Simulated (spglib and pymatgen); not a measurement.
Space group P-1 (No. 2); a = 5.602 Å, b = 6.810 Å, c = 11.023 Å, α = 76.99°, β = 75.44°, γ = 68.92°

| atom | site | symmetry | x | y | z |
|---|---|---|---|---|---|
| Nd | 2i | 1 | 0.0045 | 0.2222 | 0.2706 |
| Nd | 2i | 1 | 0.2253 | 0.1603 | 0.8835 |
| Nd | 2i | 1 | 0.2861 | 0.5951 | 0.3775 |
| Re | 2i | 1 | 0.5132 | 0.3877 | 0.0919 |
| Re | 2i | 1 | 0.3556 | 0.1233 | 0.5708 |
| O | 2i | 1 | 0.3017 | 0.4197 | 0.5881 |
| O | 2i | 1 | 0.5926 | 0.0651 | 0.6859 |
| O | 2i | 1 | 0.8626 | 0.1883 | 0.0625 |
| O | 2i | 1 | 0.3896 | 0.1680 | 0.0733 |
| O | 2i | 1 | 0.0645 | 0.1136 | 0.7147 |
| O | 2i | 1 | 0.1784 | 0.5081 | 0.1927 |
| O | 2i | 1 | 0.1007 | 0.2458 | 0.4647 |
| O | 2i | 1 | 0.6458 | 0.5251 | 0.1829 |
| O | 2i | 1 | 0.6155 | 0.1866 | 0.4138 |

Primitive lattice vectors (Å):
```
 5.6022   0.0000   0.0000
 2.4495   6.3546   0.0000
 2.7714   1.5916  10.5491
```

Problem. Give the reciprocal lattice vectors (with 2π) and the volume of the Brillouin zone.

Solution. rows in 1/Å:
```
 1.1216  -0.4323  -0.2294
 0.0000   0.9888  -0.1492
 0.0000   0.0000   0.5956
```

Zone volume 0.6605 Å⁻³.

Problem. Reduce the Γ-centred 9×7×4 Monkhorst–Pack mesh by symmetry and time reversal: how many points are left?

Solution. 127 of 252.

Coordinates from mp-1210151 of the Materials Project (computed, not measured). By spglib and pymatgen, symprec 0.01 Å.
